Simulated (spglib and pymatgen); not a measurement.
## TlCNO: a form to analyse

This cell was written in a non-standard basis with a shifted origin.

```xyz
8
Lattice="-3.7013 3.1666 -3.1716 3.7013 3.1666 -3.1716 11.1040 -3.1666 -3.1716" Properties=species:S:1:pos:R:3 pbc="T T T"
C     10.3368     1.0180    -7.1083
C     10.3368    -2.1798    -3.9366
N     14.0382     0.1456    -6.2488
N     10.3368     1.8593    -6.2488
O     10.3368    -1.3079    -4.8010
O      2.9341     0.1462    -1.6293
Tl     4.7848     1.0024    -3.9901
Tl     4.7848     4.1691    -7.1617
```

### Question
Find the space group, the conventional cell and the occupied Wyckoff positions.

### Answer
Orthorhombic, point group mm2, Pearson symbol oI16; the primitive cell holds 8 atoms. Sites, in one of the equivalent choices of origin:

Space group Ima2 (No. 46); a = 7.403 Å, b = 6.333 Å, c = 6.343 Å, α = β = γ = 90.00°

```json
[
 {"atom": "Tl", "site": "4a", "symmetry": "..2", "x": "0.0000", "y": "0.0000", "z": "0.2439"},
 {"atom": "C", "site": "4b", "symmetry": "m..", "x": "0.2500", "y": "0.5025", "z": "0.2523"},
 {"atom": "N", "site": "4b", "symmetry": "m..", "x": "0.2500", "y": "0.6353", "z": "0.3878"},
 {"atom": "O", "site": "4b", "symmetry": "m..", "x": "0.2500", "y": "0.3648", "z": "0.1160"}
]
```

Structure: Materials Project mp-1216754, relaxed with DFT. Analysis: spglib and pymatgen, 0.01 Å.
